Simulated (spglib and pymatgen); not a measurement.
The cell below is in an arbitrary setting: basis, origin, orientation and order of atoms are not standard.

```cif
data_I2La2
_chemical_formula_sum 'I2 La2'
_space_group_name_H-M_alt 'P 1'
_space_group_IT_number 1
_cell_length_a 10.55317
_cell_length_b 3.97910
_cell_length_c 3.97910
_cell_angle_alpha 60.000
_cell_angle_beta 100.867
_cell_angle_gamma 112.151
loop_
_space_group_symop_operation_xyz
  'x, y, z'
loop_
_atom_site_label
_atom_site_type_symbol
_atom_site_fract_x
_atom_site_fract_y
_atom_site_fract_z
_atom_site_occupancy
I1 I 0.58969 0.75374 0.13422 1
I2 I 0.08969 0.58707 0.46756 1
La1 La 0.33969 0.17041 0.80089 1
La2 La 0.83969 0.67041 0.80089 1
```

Problem. Determine the space group and list the independent atoms.

Solution. Hexagonal, point group 6/mmm, Pearson symbol hP4, NiAs type structure; the primitive cell holds 4 atoms. Sites, in one of the equivalent choices of origin:

Space group P6₃/mmc (No. 194); a = b = 3.979 Å, c = 9.774 Å, α = β = 90.00°, γ = 120.00°

```csv
atom,site,symmetry,x,y,z
La,2a,-3m.,0.0000,0.0000,0.0000
I,2c,-6m2,0.3333,0.6667,0.2500
```

The structure is the DFT-relaxed one (GGA, GGA+U or r2SCAN) of Materials Project entry mp-22860. Analysis: spglib and pymatgen, 0.01 Å.
